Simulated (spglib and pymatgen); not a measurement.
Ni$_{8}$Bi$_{8}$S: orthorhombic, a = 10.3376 Å, b = 17.9903 Å, c = 4.1763 Å, α = 90.00°, β = 90.00°, γ = 90.00°.

Problem. Give the spacings of the planes (113) and (-2 3 3) and the angle between them.

Solution. d(113) = 1.376 Å, d(-2 3 3) = 1.312 Å, angle between normals 23.9°; both lie in the zone [-6 -9 5].

Problem. Give the spacings of the planes (3 2 -2) and (301) and the angle between them.

Solution. d(3 2 -2) = 1.752 Å, d(301) = 2.658 Å, angle between normals 98.2°; both lie in the zone [2 -9 -6].

Problem. Give the spacings of the planes (213) and (3 -1 0) and the angle between them.

Solution. d(213) = 1.340 Å, d(3 -1 0) = 3.384 Å, angle between normals 76.1°; both lie in the zone [3 9 -5].

The structure is the DFT-relaxed one (GGA, GGA+U or r2SCAN) of Materials Project entry mp-1220141. (spglib and pymatgen; tolerance 0.01 Å.)
